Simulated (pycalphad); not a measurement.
An equivalent pycalphad script:

```python
from pycalphad import Database, equilibrium, calculate, variables as v
import numpy as np
db = Database('COST507.tdb')
comps = ['AL', 'ZR', 'VA']
phases = ['AL2ZR', 'AL2ZR3', 'AL3ZR', 'AL3ZR2', 'AL3ZR5', 'AL4ZR5', 'ALZR', 'ALZR2', 'ALZR3', 'BCC_A2', 'FCC_A1', 'HCP_A3', 'LIQUID', 'OMEGA']
eq = equilibrium(db, comps, phases, {v.X('ZR'): 0.38, v.T: np.arange(2350, 499, -50), v.P: 101325, v.N: 1}, output=['HM', 'SM'])
```

All values are pycalphad results on the COST 507 light-alloy database (1999) (1 atm), not direct measurements. These are 1990s assessments: newer ones move some temperatures and phases. Amounts are mole fractions of atoms. Kinetics are ignored, which matters at the lower temperatures.

Results at three of the temperatures:

```
T = 2350.00 K, P = 101325 Pa, N = 1 mol of atoms
G = -192310 J/mol, H = 50450 J/mol, S = 103.30 J/(mol K)  (SER reference)
chemical potentials (J/mol): Al -176326, Zr -218391
phase             fraction      x(Al)      x(Zr)
LIQUID              1.0000     0.6200     0.3800
```

```
T = 2000.00 K, P = 101325 Pa, N = 1 mol of atoms
G = -157135 J/mol, H = 37977 J/mol, S = 97.56 J/(mol K)  (SER reference)
chemical potentials (J/mol): Al -142728, Zr -180639
phase             fraction      x(Al)      x(Zr)
LIQUID              1.0000     0.6200     0.3800
```

```
T = 1450.00 K, P = 101325 Pa, N = 1 mol of atoms
G = -113230 J/mol, H = -11200 J/mol, S = 70.37 J/(mol K)  (SER reference)
chemical potentials (J/mol): Al -103118, Zr -129729
phase             fraction      x(Al)      x(Zr)
AL3ZR2              0.7000     0.6000     0.4000
AL2ZR               0.3000     0.6667     0.3333
```

Changes of the phase set, refined by bisection:

```csv
T (K),phases above,phases below
1893.2,LIQUID,AL2ZR + LIQUID
1869.1,AL2ZR + LIQUID,AL2ZR + AL3ZR2
```

Database names, with the compositions (at.%) that they take in these runs: AL3ZR2: Al 60 Zr 40; AL2ZR: Al 67 Zr 33.
